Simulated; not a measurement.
**S on Ir(111): change of the work function**

Wanted: Δφ(θ) for S/Ir(111), starting from the fcc site.

Main program and level: unnamed code; plane-wave DFT, PBE, built-in PAW.

### 1. The structure

The cell holds 4 atoms: 4 Ir. Its edges and angles: a = 2.715 Å, b = 2.715 Å, c = 24.651 Å, α = 90.0°, β = 90.0°, γ = 60.0°. Vacuum lies along c.

### 2. The clean slab

The bare slab comes first, as the zero from which every change is counted. The two lowest layers are held at bulk places and the upper ones relax. The dipole correction removes the false field that a one-sided slab makes across the periodic vacuum, so each face gets a flat vacuum level of its own.

The input, input.yaml:

```yaml
crystal:
  lattice:
    - [2.7152900398, 0.0, 0.0]
    - [1.3576450199, 2.3515101531, 0.0]
    - [0.0, 0.0, 24.6510751011]
  atoms:
    - { symbol: Ir, position: [0.0, 0.0, 0.3650956383] }
    - { symbol: Ir, position: [0.3333333333, 0.3333333333, 0.4550318794] }
    - { symbol: Ir, position: [0.6666666667, 0.6666666667, 0.5449681206] }
    - { symbol: Ir, position: [0.0, 0.0, 0.6349043617] }
kpoints:
  mp_grid: { grid: [12, 12, 1] }
hamiltonian:
  xc: pbe
scf:
  occupations: { method: fermi_dirac, width: 0.1 }
  convergence: { dr2_threshold: 1.0e-08 }
efield:
  axis: 3
  dipole_correction: true
  ramp_position: 0.97
  ramp_width: 0.06
relax:
  f_tol: 0.02
  max_steps: 60
  constraints: [{ sites: [0, 1] }]
output:
  write_potential: true
  write_density: true
  volumetric_format: npy
```

On the command line:

```bash
> dft run input.yaml --threads 4 --pin off --max-ram 16384MiB --backend cpu --events-out ev --progress --plain --runs-dir out
```

Numbers of over 12 decimals in the logs are rounded to 6 here.

Log:

```text
Engine: dft, aarch64-unknown-linux-gnu
Pseudopotentials: kind: paw
Pseudopotential: Ir, paw, valence charge 17, recommended cutoff 420 eV (normal), Ir.paw
Functional definition: PBE
  parameter kappa = 0.804
  parameter beta = 0.066725
  exchange = pbe_x(kappa = kappa, mu = beta*pi^2/3)
  correlation = pbe_c(beta = beta)
Crystal: 4 atoms, lattice volume = 157.398 Å³
Basis set: ecut = 420 eV, 3101 PW (Γ), exchange–correlation on 40×40×360 points (8 copies of the dense FFT grid, shifted against one another)
Bands: 41, of which v1, the nominal top of the filled ones, is band 34 counted from 1 (33 counted from 0)
Symmetry: 6 space group operations
k-points: 19 of 144 (time reversal used)
Non-local potential: Ir, projectors of the file, l = 0: 3, l = 1: 2, l = 2: 2, l = 3: 1
PAW form: soft (Blöchl's): semilocal exchange-correlation on the pseudo side does not see the compensation charge
PAW one-centre angular grid: Ir, 590 points (default); XC on 64 Gauss nodes
Initial density: superposition of atomic densities (neutral atoms: chi_scale 0, normalization atom), corrected by the library's trained network
Initial wavefunctions: pseudopotential atomic-orbital guess
Functional: x = pbe(κ = 0.804, μ = 0.219515), c = pbe(β = 0.066725)
SCF iter   1: F=—  HF=-47739.534662 eV  |F-HF|=—  |Δ(HF+E_count)|=         —  Δρ=6.19e-3  dr2=3.30e-1  ethr=1.77e-3  p=0.000 e·Å  D=9.34e-15 V/Å  ΔV_dip=-0.00 eV  dr2_dipole=3.62e-7  V_vac-E_F(+/−)=5.19/5.19 eV  ⟨swp⟩=7.8  Hψ=3557  notcnv=0  defer=2
efield: sawtooth ramp at fractional position 0.9700 (set: `efield.ramp_position`, or a place that a band, a saddle search or an elastic batch's reference lends), width 0.0600; the density the first Hamiltonian is built on has a dipole p = 0.000 e·Å; the dipole correction subtracts the counter field D = 9.34e-15 V/Å, which shifts the + side's vacuum level by -0.00 eV against the − side's; the planar-averaged density in the ramp window peaks in size at 1.1e-5 e/Å³
preconditioner: auto → LDOS  [metal: Δε(μ)=0.097 eV  Ē_g=6.266 eV  σ=0.100 eV  W_gap=0.23  n_scr=18 (ndim 8)  ℏωp=17.8 eV  f_vac=0.579  D(μ)=3.93/eV (n_scr^D=16)  β→1.0]
SCF iter   2: F=—  HF=-47739.532903 eV  |F-HF|=—  |Δ(HF+E_count)|=   1.76e-3  Δρ=2.42e-3  dr2=2.91e-2  ethr=4.85e-4  p=-0.000 e·Å  D=-4.09e-5 V/Å  ΔV_dip=0.00 eV  dr2_dipole=6.08e-7  V_vac-E_F(+/−)=5.47/5.47 eV  ⟨swp⟩=1.8  Hψ=981  notcnv=0  defer=3
SCF iter   3: F=—  HF=-47739.530415 eV  |F-HF|=—  |Δ(HF+E_count)|=   2.49e-3  Δρ=5.42e-4  dr2=4.60e-4  ethr=4.28e-5  p=-0.000 e·Å  D=-3.23e-6 V/Å  ΔV_dip=0.00 eV  dr2_dipole=1.63e-8  V_vac-E_F(+/−)=5.48/5.48 eV  ⟨swp⟩=1.8  Hψ=1050  notcnv=0  defer=3
SCF iter   4: F=—  HF=-47739.530408 eV  |F-HF|=—  |Δ(HF+E_count)|=   6.62e-6  Δρ=1.07e-4  dr2=1.71e-5  ethr=6.77e-7  p=-0.000 e·Å  D=-2.54e-6 V/Å  ΔV_dip=0.00 eV  dr2_dipole=5.97e-10  V_vac-E_F(+/−)=5.49/5.48 eV  ⟨swp⟩=2.5  Hψ=1492  notcnv=0  defer=3
SCF iter   5: F=—  HF=-47739.530409 eV  |F-HF|=—  |Δ(HF+E_count)|=   4.11e-8  Δρ=3.97e-5  dr2=2.38e-6  ethr=2.51e-8  p=-0.000 e·Å  D=-6.64e-7 V/Å  ΔV_dip=0.00 eV  dr2_dipole=1.81e-10  V_vac-E_F(+/−)=5.49/5.49 eV  ⟨swp⟩=3.4  Hψ=1824  notcnv=0  defer=3
SCF iter   6: F=—  HF=-47739.530404 eV  |F-HF|=—  |Δ(HF+E_count)|=   4.32e-6  Δρ=1.67e-5  dr2=6.18e-7  ethr=3.51e-9  p=-0.000 e·Å  D=-9.94e-7 V/Å  ΔV_dip=0.00 eV  dr2_dipole=8.41e-11  V_vac-E_F(+/−)=5.49/5.49 eV  ⟨swp⟩=2.4  Hψ=1311  notcnv=0  defer=3
SCF iter   7: F=—  HF=-47739.530405 eV  |F-HF|=—  |Δ(HF+E_count)|=   3.13e-7  Δρ=3.98e-6  dr2=5.26e-8  ethr=9.08e-10  p=-0.000 e·Å  D=-2.22e-7 V/Å  ΔV_dip=0.00 eV  dr2_dipole=2.79e-12  V_vac-E_F(+/−)=5.49/5.49 eV  ⟨swp⟩=2.8  Hψ=1526  notcnv=0  defer=3
SCF iter   8: F=-47739.530405 eV  HF=-47739.530405 eV  |F-HF|=7.63e-9  |Δ(HF+E_count)|=   1.76e-8  Δρ=1.09e-6  dr2=3.19e-9  ethr=1.47e-11  p=-0.000 e·Å  D=-3.88e-8 V/Å  ΔV_dip=0.00 eV  dr2_dipole=1.15e-14  V_vac-E_F(+/−)=5.49/5.49 eV  ⟨swp⟩=11.1  Hψ=6015  notcnv=0
SCF 1 converged in 8 iterations: F = -47739.530405 eV  dr2 = 3.19e-9
  greatest PAW one-centre occupation: 1.000 electrons in one spin orbital (limit 2), on the Ir atom at site 1 (counted from 0), in its partial waves of l = 0
relax step   1: F+E_penalty+E_count = -47739.53040454 eV  Δ(F+E_penalty+E_count) = +0.000e0 eV  max|allowed force component| = 1.352e-1 eV/Å  Δτ_max = 0.0000 Å  (8 SCF iters, accepted)
Initial density: handed on by an earlier stage of this run
Initial wavefunctions: those handed on with the density
iter 1 solved again at ethr=1.27e-4 eV; its pass at ethr=3.10e-3 eV (dr2=8.61e-2 eV) is discarded
SCF iter   1: F=—  HF=-47739.531032 eV  |F-HF|=—  |Δ(HF+E_count)|=         —  Δρ=2.46e-3  dr2=7.87e-2  ethr=1.27e-4  p=-0.000 e·Å  D=-3.38e-7 V/Å  ΔV_dip=0.00 eV  dr2_dipole=3.17e-2  V_vac-E_F(+/−)=5.48/5.48 eV  ⟨swp⟩=1.9  Hψ=2300  notcnv=0  defer=5
efield: sawtooth ramp at fractional position 0.9700 (set: `efield.ramp_position`, or a place that a band, a saddle search or an elastic batch's reference lends), width 0.0600; the density the first Hamiltonian is built on has a dipole p = -0.000 e·Å; the dipole correction subtracts the counter field D = -3.38e-7 V/Å, which shifts the + side's vacuum level by +0.00 eV against the − side's; the planar-averaged density in the ramp window peaks in size at 2.8e-6 e/Å³
preconditioner: auto → LDOS  [metal: Δε(μ)=0.080 eV  Ē_g=6.312 eV  σ=0.100 eV  W_gap=0.19  n_scr=18 (ndim 8)  ℏωp=17.8 eV  f_vac=0.582  D(μ)=3.84/eV (n_scr^D=16)  β→1.0]
SCF iter   2: F=—  HF=-47739.530295 eV  |F-HF|=—  |Δ(HF+E_count)|=   7.36e-4  Δρ=1.06e-3  dr2=4.86e-3  ethr=1.16e-4  p=0.002 e·Å  D=2.34e-3 V/Å  ΔV_dip=-0.06 eV  dr2_dipole=1.15e-3  V_vac-E_F(+/−)=5.44/5.50 eV  ⟨swp⟩=2.0  Hψ=965  notcnv=0  defer=5
SCF iter   3: F=—  HF=-47739.529492 eV  |F-HF|=—  |Δ(HF+E_count)|=   8.04e-4  Δρ=4.91e-4  dr2=1.58e-3  ethr=7.15e-6  p=0.000 e·Å  D=5.10e-4 V/Å  ΔV_dip=-0.01 eV  dr2_dipole=1.15e-5  V_vac-E_F(+/−)=5.48/5.49 eV  ⟨swp⟩=3.0  Hψ=1497  notcnv=0  defer=5
SCF iter   4: F=—  HF=-47739.529184 eV  |F-HF|=—  |Δ(HF+E_count)|=   3.08e-4  Δρ=7.79e-5  dr2=1.08e-5  ethr=2.32e-6  p=0.001 e·Å  D=9.35e-4 V/Å  ΔV_dip=-0.02 eV  dr2_dipole=1.05e-6  V_vac-E_F(+/−)=5.47/5.49 eV  ⟨swp⟩=2.2  Hψ=1153  notcnv=0  defer=5
SCF iter   5: F=—  HF=-47739.529177 eV  |F-HF|=—  |Δ(HF+E_count)|=   7.14e-6  Δρ=3.71e-5  dr2=3.99e-6  ethr=1.59e-8  p=0.001 e·Å  D=8.37e-4 V/Å  ΔV_dip=-0.02 eV  dr2_dipole=1.40e-8  V_vac-E_F(+/−)=5.47/5.50 eV  ⟨swp⟩=2.9  Hψ=1583  notcnv=0  defer=5
SCF iter   6: F=—  HF=-47739.529168 eV  |F-HF|=—  |Δ(HF+E_count)|=   8.34e-6  Δρ=9.86e-6  dr2=2.12e-7  ethr=5.87e-9  p=0.001 e·Å  D=7.52e-4 V/Å  ΔV_dip=-0.02 eV  dr2_dipole=6.16e-9  V_vac-E_F(+/−)=5.48/5.49 eV  ⟨swp⟩=2.2  Hψ=1200  notcnv=0  defer=5
SCF iter   7: F=—  HF=-47739.529168 eV  |F-HF|=—  |Δ(HF+E_count)|=   2.30e-7  Δρ=4.00e-6  dr2=3.19e-8  ethr=3.11e-10  p=0.001 e·Å  D=7.21e-4 V/Å  ΔV_dip=-0.02 eV  dr2_dipole=6.66e-9  V_vac-E_F(+/−)=5.48/5.49 eV  ⟨swp⟩=3.1  Hψ=1431  notcnv=0  defer=5
SCF iter   8: F=-47739.529169 eV  HF=-47739.529169 eV  |F-HF|=8.45e-9  |Δ(HF+E_count)|=   8.39e-8  Δρ=1.08e-6  dr2=2.71e-9  ethr=1.47e-11  p=0.001 e·Å  D=7.05e-4 V/Å  ΔV_dip=-0.02 eV  dr2_dipole=3.01e-10  V_vac-E_F(+/−)=5.48/5.49 eV  ⟨swp⟩=11.2  Hψ=5954  notcnv=0
SCF 2 converged in 8 iterations: F = -47739.529169 eV  dr2 = 2.71e-9
  greatest PAW one-centre occupation: 1.000 electrons in one spin orbital (limit 2), on the Ir atom at site 2 (counted from 0), in its partial waves of l = 0
relax step   2: F+E_penalty+E_count = -47739.52916854 eV  Δ(F+E_penalty+E_count) = +1.236e-3 eV  max|allowed force component| = 2.063e-1 eV/Å  Δτ_max = 0.0402 Å  (8 SCF iters, rejected (line search))
SCF iter   1: F=—  HF=-47739.532187 eV  |F-HF|=—  |Δ(HF+E_count)|=         —  Δρ=1.53e-3  dr2=2.86e-2  ethr=4.36e-4  p=0.001 e·Å  D=7.05e-4 V/Å  ΔV_dip=-0.02 eV  dr2_dipole=1.13e-2  V_vac-E_F(+/−)=5.48/5.50 eV  ⟨swp⟩=2.7  Hψ=1390  notcnv=0  defer=5
efield: sawtooth ramp at fractional position 0.9700 (set: `efield.ramp_position`, or a place that a band, a saddle search or an elastic batch's reference lends), width 0.0600; the density the first Hamiltonian is built on has a dipole p = 0.001 e·Å; the dipole correction subtracts the counter field D = 7.05e-4 V/Å, which shifts the + side's vacuum level by -0.02 eV against the − side's; the planar-averaged density in the ramp window peaks in size at 2.3e-6 e/Å³
preconditioner: auto → LDOS  [metal: Δε(μ)=0.082 eV  Ē_g=6.284 eV  σ=0.100 eV  W_gap=0.20  n_scr=18 (ndim 8)  ℏωp=17.8 eV  f_vac=0.581  D(μ)=3.88/eV (n_scr^D=16)  β→1.0]
SCF iter   2: F=—  HF=-47739.531721 eV  |F-HF|=—  |Δ(HF+E_count)|=   4.67e-4  Δρ=6.52e-4  dr2=1.43e-3  ethr=4.20e-5  p=-0.000 e·Å  D=-4.32e-4 V/Å  ΔV_dip=0.01 eV  dr2_dipole=2.25e-4  V_vac-E_F(+/−)=5.50/5.49 eV  ⟨swp⟩=2.1  Hψ=1154  notcnv=0  defer=5
SCF iter   3: F=—  HF=-47739.531476 eV  |F-HF|=—  |Δ(HF+E_count)|=   2.44e-4  Δρ=3.15e-4  dr2=6.21e-4  ethr=2.10e-6  p=0.000 e·Å  D=4.60e-4 V/Å  ΔV_dip=-0.01 eV  dr2_dipole=3.40e-6  V_vac-E_F(+/−)=5.48/5.49 eV  ⟨swp⟩=2.9  Hψ=1511  notcnv=0  defer=5
SCF iter   4: F=—  HF=-47739.531352 eV  |F-HF|=—  |Δ(HF+E_count)|=   1.24e-4  Δρ=4.39e-5  dr2=3.31e-6  ethr=9.13e-7  p=0.000 e·Å  D=1.92e-4 V/Å  ΔV_dip=-0.00 eV  dr2_dipole=7.79e-8  V_vac-E_F(+/−)=5.49/5.49 eV  ⟨swp⟩=2.1  Hψ=1153  notcnv=0  defer=5
SCF iter   5: F=—  HF=-47739.531341 eV  |F-HF|=—  |Δ(HF+E_count)|=   1.07e-5  Δρ=2.02e-5  dr2=1.03e-6  ethr=4.87e-9  p=0.000 e·Å  D=2.40e-4 V/Å  ΔV_dip=-0.01 eV  dr2_dipole=6.27e-9  V_vac-E_F(+/−)=5.49/5.49 eV  ⟨swp⟩=3.1  Hψ=1636  notcnv=0  defer=5
SCF iter   6: F=—  HF=-47739.531341 eV  |F-HF|=—  |Δ(HF+E_count)|=   3.79e-7  Δρ=8.03e-6  dr2=1.31e-7  ethr=1.52e-9  p=0.000 e·Å  D=2.78e-4 V/Å  ΔV_dip=-0.01 eV  dr2_dipole=2.79e-9  V_vac-E_F(+/−)=5.49/5.49 eV  ⟨swp⟩=2.2  Hψ=1171  notcnv=0  defer=5
SCF iter   7: F=—  HF=-47739.531342 eV  |F-HF|=—  |Δ(HF+E_count)|=   1.54e-7  Δρ=2.33e-6  dr2=1.11e-8  ethr=1.93e-10  p=0.000 e·Å  D=2.91e-4 V/Å  ΔV_dip=-0.01 eV  dr2_dipole=3.45e-9  V_vac-E_F(+/−)=5.49/5.49 eV  ⟨swp⟩=2.3  Hψ=1199  notcnv=0  defer=5
SCF iter   8: F=-47739.531342 eV  HF=-47739.531342 eV  |F-HF|=4.76e-9  |Δ(HF+E_count)|=   3.00e-8  Δρ=5.88e-7  dr2=7.07e-10  ethr=1.47e-11  p=0.000 e·Å  D=2.99e-4 V/Å  ΔV_dip=-0.01 eV  dr2_dipole=3.66e-11  V_vac-E_F(+/−)=5.49/5.49 eV  ⟨swp⟩=10.5  Hψ=5643  notcnv=0
SCF 3 converged in 8 iterations: F = -47739.531342 eV  dr2 = 7.07e-10
relax step   3: F+E_penalty+E_count = -47739.53134163 eV  Δ(F+E_penalty+E_count) = -9.371e-4 eV  max|allowed force component| = 2.789e-3 eV/Å  Δτ_max = 0.0158 Å  (8 SCF iters, accepted)
NSCF: frozen V_eff on 19 k-points
the band table was solved once a step of the walk had ended and its energy, with any forces and stress, was formed, with the checks that follow a solve (3881 applications of the Hamiltonian). They found nothing against the state; the energy, forces and stress were not computed again (output.eigenvalues in the input reference)
WARN: The output density's exchange-correlation potential varies sharply where the density is thin. Do not read a vacuum level from v_tot or v_xc, or from such a field of the output density. On a cell that repeats whose density bears no net charge and no dipole along the vacuum's axis use v_es (v_loc + v_h of the components); under efield.dipole_correction with no amplitude use v_es + v_field, which holds any externa [...]
SCF converged after 8 iterations
Free energy (F): -47739.531342 eV
Harris-Foulkes:  -47739.531342 eV  (|F-HF|=4.76e-9)
Internal energy: -47739.398849 eV  (E = F + TS)
E sigma→0 (E₀):  -47739.465095 eV
Entropy (-TS):   -0.132493 eV (-33.123 meV/atom)
Fermi energy:    5.735751 eV
Dipole field:    D = 0.000308 V/Å  (p = 0.000268 e·Å, saw-weighted, corrected)
Work function:   Φ+ = 5.4864 eV   Φ− = 5.4940 eV
Levels:          The Fermi level and band energies are counted from a zero that moves with the ramp; work functions are not
--- Per-component energies (eV) ---
  E_band       = -1671.576538
  E_kinetic    = 2486.113090
  E_local      = -117421.112916  (includes V_loc(G=0)·N_el)
  E_nonlocal   = 291.629511
  E_hartree    = 57547.560114
  E_xc         = -1068.589999
  E_vxc        = -1195.849487  (∫ρ·V_xc dr)
  E_paw        = -36893.549534  (= ΣΔE_a)
  E_vpaw       = -927.471881  (= ΣTr[D̂ρ^β])
  E_aug_tail   = 0.000219  (compensation charges beyond the density's cutoff)
  E_efield     = 0.000000  (sawtooth field / dipole correction)
  E_vefield    = 0.000096  (∫n·V_field dr)
  E_ewald      = 47318.550667
  E_smearing   = -0.132493  (= −TS)
  E_closure    = -0.000000  (closes the sum)
  Σ components = -47739.531342   (vs F -47739.531342, Δ=0.00e0)
--- Forces (eV/Å), atoms counted from 1 ---
  atom   1  Ir     0.00000000    -0.00000000     0.12831674
  atom   2  Ir    -0.00000000    -0.00000000    -0.13090793
  atom   3  Ir     0.00000000     0.00000000    -0.00020093
  atom   4  Ir    -0.00000000     0.00000000     0.00278891
  max |Σ_I F_I| component: 3.21e-6 eV/Å
--- Band table (eV; the first three rows and the last of 19) ---
  k-point 0: bands = [... 30 lower, 2.8245, 4.5654, 4.5654, 4.9154, 4.9154, 5.0203, 5.8533, 5.8533, ... 3 higher]
  k-point 1: bands = [... 30 lower, 3.0292, 4.3234, 4.3914, 4.3950, 4.8764, 4.9658, 5.3069, 5.8533, ... 3 higher]
  k-point 2: bands = [... 30 lower, 3.6025, 3.6292, 3.8672, 4.2957, 4.5009, 4.9807, 5.8191, 5.8473, ... 3 higher]
  k-point 18: bands = [... 30 lower, 4.4076, 4.4245, 5.5716, 6.0441, 6.1830, 6.1849, 11.3203, 11.4245, ... 3 higher]
--- Relaxed structure (3 steps of the walk, 2 accepted, 0 SCFs on fresh bases) ---
  F+E_penalty+E_count = -47739.53134163 eV   max|allowed force component| = 2.789e-3 eV/Å
  atoms:
    - { symbol: Ir, position: [0.0, 0.0, 0.365096] }
    - { symbol: Ir, position: [0.333333, 0.333333, 0.4550318794] }
    - { symbol: Ir, position: [0.666667, 0.666667, 0.544863] }
    - { symbol: Ir, position: [-7.456012734791833e-19, 0, 0.634264] }
```

It took 11 s on 4 threads of Arm Neoverse V1, shared host; peak memory 0.47 GiB; 41 s of CPU time.

Step by step:

```tsv
step	energy less that of the first step (eV)	largest force component (eV/Å)
1	0.0000	0.1352
2	0.0012	0.2063
3	-0.0009	0.0028
```

Relaxation step 2 was tried and not accepted.

The run keeps the 6 symmetry operations that it works with, so distortions that break them were not tested.

The atoms that moved most (Å):

```tsv
atom	dx	dy	dz	length
Ir4	0.000	0.000	-0.016	0.016
```

This step gave:

| Quantity | Value |
| --- | --- |
| energy at zero smearing | -47739.4651 eV |
| work function, upper face | 5.486 eV |
| dipole along the normal | 2.68e-4 e·Å |

Running mean over 2.217 Å of the planar mean; the ramp of the sawtooth is left out. The electron's electrostatic potential energy less the Fermi level by z:

```tsv
z (Å)	electron's electrostatic potential energy less the Fermi level (eV)
4	5.49
5	5.49
6	5.42
7	4.28
8	-5.49
9	-12.7
10	-13.3
11	-13.5
12	-13.6
13	-13.6
14	-13.6
15	-13.3
16	-11.7
17	-0.753
18	5.04
19	5.46
20	5.48
21	5.49
```

The relaxation took 3 steps and lowered the energy by 9.4e-4 eV; the largest force on the free atoms ends at 0.0028 eV/Å.

The work function of the upper face is 5.49 eV.

(Continued in part 2 of 4.)

[Logs are printed without paths, hosts, clocks, repeated set-up lines and the standing remarks that a program may print on its own settings, such as how far it seeks lower states.]

[Hosts, paths, dates, database ids (printed as entryN), source tags and the programs' standing remarks are cut or masked in the printed files.]

[Maps of the electrostatic potential energy from the program leave out the sawtooth potential of an applied field or a dipole correction, so their vacuum need not be flat; planar profiles and work functions include it.]
